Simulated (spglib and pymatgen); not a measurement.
This cell was written in a non-standard basis with a shifted origin.

```cif
data_Mn8Na8Se12
_chemical_formula_sum 'Mn8 Na8 Se12'
_space_group_name_H-M_alt 'P 1'
_space_group_IT_number 1
_cell_length_a 7.27683
_cell_length_b 10.40844
_cell_length_c 14.60489
_cell_angle_alpha 104.308
_cell_angle_beta 42.016
_cell_angle_gamma 110.083
loop_
_space_group_symop_operation_xyz
  'x, y, z'
loop_
_atom_site_label
_atom_site_type_symbol
_atom_site_fract_x
_atom_site_fract_y
_atom_site_fract_z
_atom_site_occupancy
Mn1 Mn 0.04509 0.79082 0.58097 1
Mn2 Mn 0.83089 0.34282 0.35037 1
Mn3 Mn 0.42449 0.15382 0.21797 1
Mn4 Mn 0.31729 0.92322 0.76997 1
Mn5 Mn 0.45109 0.62722 0.69137 1
Mn6 Mn 0.07169 0.26422 0.05437 1
Mn7 Mn 0.66529 0.07522 0.92197 1
Mn8 Mn 0.17889 0.49482 0.50237 1
Na1 Na 0.58539 0.52112 0.15567 1
Na2 Na 0.77749 0.42962 0.85677 1
Na3 Na 0.06819 0.13892 0.56607 1
Na4 Na 0.91699 0.68952 0.32407 1
Na5 Na 0.42799 0.27912 0.70627 1
Na6 Na 0.91079 0.89692 0.11667 1
Na7 Na 0.71869 0.98842 0.41557 1
Na8 Na 0.57919 0.72852 0.94827 1
Se1 Se 0.71289 0.56242 0.72257 1
Se2 Se 0.46369 0.14032 0.85547 1
Se3 Se 0.03249 0.27772 0.41687 1
Se4 Se 0.78329 0.85562 0.54977 1
Se5 Se 0.47749 0.71182 0.36097 1
Se6 Se 0.84349 0.29542 0.98957 1
Se7 Se 0.11429 0.98972 0.70487 1
Se8 Se 0.65269 0.12262 0.28277 1
Se9 Se 0.38189 0.42832 0.56747 1
Se10 Se 0.01869 0.70622 0.91137 1
Se11 Se 0.29109 0.93382 0.13897 1
Se12 Se 0.20509 0.48422 0.13337 1
```

Reduce this cell to its standard setting and name the space group.

Monoclinic, point group 2/m, Pearson symbol mS56; the primitive cell holds 28 atoms. Sites, in one of the equivalent choices of origin:

Space group C2/c (No. 15); a = 15.4852 Å, b = 13.9123 Å, c = 7.2768 Å, α = 90.00°, β = 117.49°, γ = 90.00°

| atom | site | symmetry | x | y | z |
|---|---|---|---|---|---|
| Na | 8f | 1 | 0.1037 | 0.0842 | 0.6432 |
| Na | 4e | 2 | 0.0000 | 0.7206 | 0.2500 |
| Na | 4e | 2 | 0.0000 | 0.4299 | 0.2500 |
| Mn | 8f | 1 | 0.1815 | 0.2633 | 0.2582 |
| Mn | 8f | 1 | 0.2902 | 0.0760 | 0.2030 |
| Se | 8f | 1 | 0.1110 | 0.1138 | 0.0458 |
| Se | 8f | 1 | 0.1335 | 0.7199 | 0.0512 |
| Se | 8f | 1 | 0.1440 | 0.4247 | 0.0651 |

The structure is the DFT-relaxed one (GGA, GGA+U or r2SCAN) of Materials Project entry mp-29745. By spglib and pymatgen, symprec 0.01 Å.
